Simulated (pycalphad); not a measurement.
Source of the numbers: pycalphad with the COST 507 light-alloy database (1999); pressure 1 atm. The database dates from 1999; later assessments differ in places, in temperatures and in the compounds included. Amounts are mole fractions of atoms.

Task: Give the equilibrium state of Mg-0.59Al-4.14Mn (at.%) at 702 °C.

Result: LIQUID, fraction 0.962, with 0.07 Al, 0.86 Mn at.%; CUB_A13, fraction 0.038, with 13.5 Al, 86.5 Mn at.%.

Task: Give the equilibrium state of Mg-0.59Al-4.14Mn (at.%) at 402 °C.

Result: HCP_A3, fraction 0.954, with <0.01 Al, 0.13 Mn at.%; CUB_A13, fraction 0.046, with 12.8 Al, 87.2 Mn at.%.

HCP_A3 is hcp; CUB_A13 is β-Mn.
